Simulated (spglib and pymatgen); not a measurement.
SbH(OF3)2 structure problem

SbH(OF₃)₂: triclinic, a = 5.1741 Å, b = 7.3015 Å, c = 8.1350 Å, α = 90.94°, β = 97.22°, γ = 91.97°.

Task: Compute d for (302) and (1 3 -2) and their interplanar angle.

Result: d(302) = 1.507 Å, d(1 3 -2) = 1.969 Å, angle between normals 81.2°; both lie in the zone [-6 8 9].

Task: Give the spacings of the planes (203) and (1 -2 1) and the angle between them.

Result: d(203) = 1.749 Å, d(1 -2 1) = 2.781 Å, angle between normals 50.3°; both lie in the zone [6 1 -4].

Task: Give the spacings of the planes (-1 2 2) and (3 -1 1) and the angle between them.

Result: d(-1 2 2) = 2.490 Å, d(3 -1 1) = 1.606 Å, angle between normals 113.2°; both lie in the zone [4 7 -5].

Coordinates from mp-772040 of the Materials Project (computed, not measured). (spglib and pymatgen; tolerance 0.01 Å.)
